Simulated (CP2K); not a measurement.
# CP2K run on LaH₃O₃ (P1, 14 atoms in the cell): self-consistent single point

Computed with LDA (Pade form), GPW, DZVP-MOLOPT-SR-GTH basis, GTH-PADE potentials (GTH_POTENTIALS) (CP2K 2026.2).

The input file:

```
&GLOBAL
  PROJECT la(ho)3
  RUN_TYPE ENERGY_FORCE
  PRINT_LEVEL LOW
&END GLOBAL
&FORCE_EVAL
  METHOD Quickstep
  STRESS_TENSOR ANALYTICAL
  &DFT
    BASIS_SET_FILE_NAME BASIS_MOLOPT
    BASIS_SET_FILE_NAME BASIS_MOLOPT_UCL
    POTENTIAL_FILE_NAME GTH_POTENTIALS
    &QS
      METHOD GPW
      EPS_DEFAULT 1E-10
    &END QS
    &MGRID
      CUTOFF 500
      REL_CUTOFF 50
      NGRIDS 5
    &END MGRID
    &SCF
      SCF_GUESS ATOMIC
      EPS_SCF 1E-7
      MAX_SCF 100
      ADDED_MOS 11
      &DIAGONALIZATION
        ALGORITHM STANDARD
      &END DIAGONALIZATION
      &MIXING
        METHOD BROYDEN_MIXING
        ALPHA 0.3
        NBUFFER 8
        BETA 1.5
      &END MIXING
    &END SCF
    &KPOINTS
      SCHEME MONKHORST-PACK 5 7 5
    &END KPOINTS
    &XC
      &XC_FUNCTIONAL PADE
      &END XC_FUNCTIONAL
    &END XC
    &PRINT
      &MO
        EIGENVALUES T
        OCCUPATION_NUMBERS T
        NDIGITS 8
        FILENAME mo
        &EACH
          QS_SCF 0
        &END EACH
        ADD_LAST NUMERIC
      &END MO
      &MULLIKEN OFF
      &END MULLIKEN
    &END PRINT
  &END DFT
  &SUBSYS
    &CELL
      ABC 6.61684000 3.83223000 6.66465012
      ALPHA_BETA_GAMMA 90.00000000 119.33259798 90.00000000
      PERIODIC XYZ
    &END CELL
    &COORD
      La       0.02808960    -0.01881625     3.87545978
      La       3.34966791     1.88276693     1.87831499
      H        5.21706099     0.00120715     0.84395189
      H        3.40636338     0.00367511     4.02726817
      H        1.42857086     0.00505854     0.79868477
      H       -1.86601812     1.90862682     4.92891514
      H       -0.00119122     1.87999623     1.66044486
      H        1.95020246     1.96547795     5.00454044
      O        5.01252348    -0.00524632     1.76497000
      O        2.66213067     0.01147753     3.42827347
      O        2.29481267     0.04177514     0.47756193
      O       -1.67046205     1.90040669     4.01243478
      O        0.77510301     1.90358744     2.27571968
      O        1.00269704     1.93281203     5.29359109
    &END COORD
    &KIND La
      BASIS_SET DZVP-MOLOPT-SR-GTH
      POTENTIAL GTH-PADE-q11
    &END KIND
    &KIND H
      BASIS_SET DZVP-MOLOPT-SR-GTH
      POTENTIAL GTH-PADE-q1
    &END KIND
    &KIND O
      BASIS_SET DZVP-MOLOPT-SR-GTH
      POTENTIAL GTH-PADE-q6
    &END KIND
  &END SUBSYS
  &PRINT
    &FORCES ON
    &END FORCES
    &STRESS_TENSOR ON
    &END STRESS_TENSOR
  &END PRINT
&END FORCE_EVAL
```

The program printed (abridged):

```
 GLOBAL| Method name                                                        CP2K
 GLOBAL| Project name                                                    la(ho)3
 GLOBAL| Run type                                                   ENERGY_FORCE

 TOTAL NUMBERS AND MAXIMUM NUMBERS

  Total number of            - Atomic kinds:                                   3
                             - Atoms:                                         14
                             - Shell sets:                                    14
                             - Shells:                                        64
                             - Primitive Cartesian functions:                 74
                             - Cartesian basis functions:                    176
                             - Spherical basis functions:                    160

  Maximum angular momentum of- Orbital basis functions:                        3
                             - Local part of the GTH pseudopotential:          2
                             - Non-local part of the GTH pseudopotential:      5

 SCF PARAMETERS         Density guess:                                    ATOMIC
                        max_scf:                                             100
                        max_diis:                                              4
                        eps_scf:                                        1.00E-07
                        eps_diis:                                       1.00E-01
                        eps_eigval:                                     1.00E-05
                        level_shift [a.u.]:                             0.000000
                        added MOs                                        11    0
                        Mixing method:                            BROYDEN_MIXING
                                                charge density mixing in g-space
                        No outer SCF

 Extrapolation method: initial_guess

 Number of electrons:                                                         64
 Number of occupied orbitals:                                                 32
 Number of molecular orbitals:                                                43

 Number of orbital functions:                                                160
 Number of independent orbital functions:                                    160

 SCF WAVEFUNCTION OPTIMIZATION

  Step     Update method      Time    Convergence         Total energy    Change
     1 NoMix/Diag. 0.30E+00      -     1.22977979      -163.1420321407 -1.63E+02
     2 Broy./Diag. 0.30E+00      -     0.12767336      -154.8100301005  8.33E+00
     3 Broy./Diag. 0.30E+00      -     0.15183430      -160.4274778805 -5.62E+00
     4 Broy./Diag. 0.30E+00      -     0.02878257      -163.3348005001 -2.91E+00
     5 Broy./Diag. 0.30E+00      -     0.03263198      -162.5049889463  8.30E-01
     6 Broy./Diag. 0.30E+00      -     0.01243042      -163.3999750339 -8.95E-01
     7 Broy./Diag. 0.30E+00      -     0.00977296      -163.4339042948 -3.39E-02
   [... 16 lines left out ...]
    24 Broy./Diag. 0.30E+00      -     0.00000045      -163.6370207442  7.96E-06
    25 Broy./Diag. 0.30E+00      -     0.00000013      -163.6370244303 -3.69E-06
    26 Broy./Diag. 0.30E+00      -     0.00000012      -163.6370260974 -1.67E-06
    27 Broy./Diag. 0.30E+00      -     0.00000012      -163.6370258863  2.11E-07
    28 Broy./Diag. 0.30E+00      -     0.00000006      -163.6370259364 -5.01E-08

  *** SCF run converged in    28 steps ***

  Electronic density on regular grids:        -63.9999999921        0.0000000079
  Core density on regular grids:               63.9999999961       -0.0000000039
  Total charge density on r-space grids:        0.0000000040
  Total charge density g-space grids:           0.0000000040

  Overlap energy of the core charge distribution:               0.00000037242154
  Self energy of the core charge distribution:               -382.13625580129792
  Core Hamiltonian energy:                                     98.76753360009815
  Hartree energy:                                             151.35209964262509
  Exchange-correlation energy:                                -31.62040375024529

  Total energy:                                              -163.63702593639843

 ENERGY| Total FORCE_EVAL ( QS ) energy [hartree]           -163.637026889206368

 FORCES| Atomic forces [hartree/bohr]
 FORCES|   Atom     x               y               z               |f|
 FORCES|      1  3.07468169E-03  2.29712363E-03 -3.84463107E-03   5.43246100E-03
 FORCES|      2 -9.60143852E-03  5.47515838E-03  3.98039600E-03   1.17477033E-02
 FORCES|      3  9.58180562E-03 -3.85213886E-04 -3.46195566E-02   3.59231553E-02
 FORCES|      4  1.67414407E-02 -1.51022799E-04  1.55589652E-02   2.28556348E-02
 FORCES|      5 -5.44491063E-02 -2.25928321E-03  2.01372291E-02   5.80974830E-02
 FORCES|      6 -9.51021061E-03 -5.96619349E-04  4.23874592E-02   4.34453307E-02
 FORCES|      7  9.87049444E-03  4.61367763E-04  5.90121034E-03   1.15092921E-02
 FORCES|      8 -1.01380374E-02 -1.28886364E-03  1.81038257E-03   1.03787503E-02
 FORCES|      9 -3.43921365E-03 -3.61356252E-04  3.70579169E-02   3.72189195E-02
 FORCES|     10 -2.49238924E-02 -2.69175365E-03 -1.31715413E-02   2.83184648E-02
 FORCES|     11  6.09269813E-02 -6.04131701E-04 -2.42412782E-02   6.55751598E-02
 FORCES|     12  1.09898240E-02  1.11156871E-03 -4.79109336E-02   4.91677676E-02
 FORCES|     13 -8.87793188E-03  5.47719220E-04 -4.12999416E-04   8.90439439E-03
 FORCES|     14  9.88821070E-03 -1.29534588E-03 -3.11703365E-03   1.04484702E-02
 FORCES| Sum     1.33607669E-04  2.59347328E-04 -4.84414463E-04
 FORCES| Total atomic force                                       5.65481580E-04

 STRESS| Analytical stress tensor [bar]
 STRESS|                        x                   y                   z
 STRESS|      x       -2.94529085407E+04  -1.47817323349E+03  -1.46051976419E+04
 STRESS|      y       -1.47817323349E+03  -6.30742937219E+04  -7.86350805196E+02
 STRESS|      z       -1.46051976419E+04  -7.86350805196E+02  -1.65209281603E+04
 STRESS| 1/3 Trace                                            -3.63493768076E+04
```

The run converged in 28 iterations.

The starting cell comes from a database of computed structures (which also holds hypothetical and non-ambient phases and stackings), without a prior relaxation at this level. Its atoms were displaced at random from the sites of space group no. 6. Values carry the incompleteness of an atom-centred basis. With a pressure of about -4 GPa the cell is away from its equilibrium volume at this level. Forces in this geometry exceed 1 eV/Å.

Cost on one core of a shared machine: roughly 9 min.
